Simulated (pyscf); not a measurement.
Single points on ωB97X-D3(BJ)/def2-SVP structures (PySCF, gas phase). Correlated levels are frozen-core, on RHF or UHF. ΔMP2 is the change of the MP2 total energy from the triple- to the quadruple-zeta basis.

Question: Estimate the classical barrier height and the reaction energy of HO–AlH₂ (SMILES [OH][AlH2]) + H₂C=CH₂ (SMILES C=C) -> H₃C–CH₂–AlH–OH (SMILES C[CH2][AlH][OH]) at CCSD(T)/def2-TZVPP + ΔMP2(QZVPP). The step runs on the singlet surface, breaks Al–H and forms Al–C, C–H; take the separated reactants as zero.

Answer: ΔE‡ = 32.9 kJ/mol, ΔE = -132.8 kJ/mol. Zero-point energy shifts the barrier by +7.6 kJ/mol. It is an addition across a multiple bond or ene-type step, with an imaginary mode of 782i cm⁻¹. On the reactant side the descent ends in a bound adduct, 48.5 kJ/mol under the separated species and 64.1 kJ/mol under the saddle at ωB97X-D3(BJ)/def2-TZVP. At the saddle there is also a short Al–C contact that neither side keeps. At ωB97X-D3(BJ) the barrier from the zero used here is 15.6 kJ/mol. H₃C–CH₂–AlH–OH lies 63.0 kJ/mol over its isomer H₃C–Al(CH₃)–OH, and others may lie lower still (electronic energy, ωB97M-D3(BJ)). One saddle was located; it need not be the lowest between these sides. The CCSD(T) − MP2 part came from the unnamed code, without density fitting, on the same reference.
